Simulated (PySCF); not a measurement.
Gas-phase reaction: SiHCl + SiH3Cl ⇌ 2 SiH2Cl

Energies from PySCF, thermal terms from the rigid-rotor harmonic-oscillator model, ideal gas at 1 bar. † marks an energy on the PBE0/def2-TZVP geometry and frequencies; other levels use their own. MP2 and CCSD(T) freeze the core. 6-31G* has spherical d functions here. Open shells (unrestricted): SiH2Cl (multiplicity 2); the rest are closed-shell singlets. B3LYP is the form with VWN-RPA correlation. SiHCl, SiH2Cl: computed as isolated molecules; such fragments, hydroxides, amides, oligomers or adducts are transient or little studied in the gas. MP2 isn't extrapolated to the basis-set limit. CCSD(T) isn't extrapolated to the basis-set limit.

```csv
level,"ΔH°(298 K), kJ"
B3LYP/def2-TZVP†,124
CCSD(T)/def2-SVP†,___
CCSD(T)/def2-TZVPP†,___
HF/6-31G*,72
HF/def2-TZVP†,64
MP2/def2-SVP†,116
PBE0/def2-QZVP†,___
PBE0/def2-SVP†,107
LDA/def2-TZVP†,___
ωB97X-V/def2-TZVP†,129
```

Task: Some entries are withheld; supply them.

Result: 
- CCSD(T)/def2-SVP†, ΔH°(298 K), kJ: 131
- CCSD(T)/def2-TZVPP†, ΔH°(298 K), kJ: 134
- PBE0/def2-QZVP†, ΔH°(298 K), kJ: 106
- LDA/def2-TZVP†, ΔH°(298 K), kJ: 124
